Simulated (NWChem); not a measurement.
Species: C4H5 cation

```xyz
9

C     -0.1973    -1.8597     0.0000
C      0.1602    -0.6214     0.0000
C      0.5603     0.7001     0.0000
C     -0.3931     1.7001     0.0000
H     -0.3567    -2.4162    -0.9486
H     -0.3567    -2.4162     0.9486
H      1.6410     0.9354     0.0000
H     -1.4716     1.4647     0.0000
H     -0.0938     2.7631     0.0000
```
Atoms are numbered in this order, from 1.

Results from NWChem. Structure relaxed at the PBE-D3(BJ)/def2-SVP level. Level: M05-2X/def2-SVP with SMD (1 M gas to 1 M solution), gas-phase geometry. Reactions with the solvent are ignored.

### Question
Predict the results for solvent 2-propanol. Quantities: solvation free energy (kcal/mol); cavity-dispersion-structure term (kcal/mol).

### Answer
- solvation free energy (kcal/mol): -58.6
- cavity-dispersion-structure term (kcal/mol): 1.0
